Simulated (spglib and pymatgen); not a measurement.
# AgNO3 structure problem

```
CELL_PARAMETERS angstrom
      2.59093     1.49587     2.87875
     -2.59093     1.49587     2.87875
      0.00000    -2.99175     2.87875
ATOMIC_POSITIONS crystal
  Ag 0.99804 0.99804 0.99804
  N  0.57411 0.57411 0.57411
  O  0.43487 0.43487 0.85948
  O  0.85948 0.43487 0.43488
  O  0.43487 0.85948 0.43488
```

Problem. Write the same structure as an XYZ file.

Solution. 
```xyz
5
Lattice="2.5909 1.4959 2.8787 -2.5909 1.4959 2.8787 0.0000 -2.9917 2.8787" Properties=species:S:1:pos:R:3 pbc="T T T"
Ag     0.0000     0.0000     8.6193
N      0.0000     0.0000     4.9582
O      0.0000    -1.2703     4.9780
O      1.1001     0.6352     4.9780
O     -1.1001     0.6352     4.9780
```

Coordinates from mp-8196 of the Materials Project (computed, not measured). Worked out with spglib and pymatgen to 0.01 Å.
